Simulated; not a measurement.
Reaction (SMILES): F[Si](F)F -> F[Si](F)F as singlet, charge +1 + e-
Geometries: B3LYP-D3(BJ)/def2-TZVP minima from the program. A spin state is the lowest found, not a proven ground state.
Geometry of the first species:
```
Si
F 1 1.5883
F 1 1.5883 2 107.92
F 1 1.5883 2 107.92 3 -116.39
```
Charge 0, spin multiplicity 2.

Property: adiabatic ionisation energy (electronic energy difference), in eV. Correlated levels leave the core frozen unless marked. UHF or UKS for open shells. Spin-orbit coupling is left out. No relativistic terms. CBS marks a two-point X^-3 extrapolation of the correlation energy; Hartree-Fock from the larger set. The bracket is a focal-point correction in the basis named.

```
level               program  adiabatic ionisation energy (eV)
------------------  -------  --------------------------------
HF/cc-pVTZ          unnamed                              8.87
SVWN5/def2-TZVPD    unnamed                              9.14
r2SCANh/def2-TZVPD  unnamed                              9.24
r2SCAN0/def2-TZVPD  unnamed                              9.27
wB97M-V/def2-TZVPD  unnamed                              8.97
```

Question: Estimate the value at RI-MP2/CBS(cc-pV(T+d)Z,cc-pV(Q+d)Z)+[CCSD(T)-MP2]/cc-pV(T+d)Z as computed with an electronic-structure code.

Answer: 9.08 eV, so wB97M-V/def2-TZVPD differs from it by -0.11 eV.
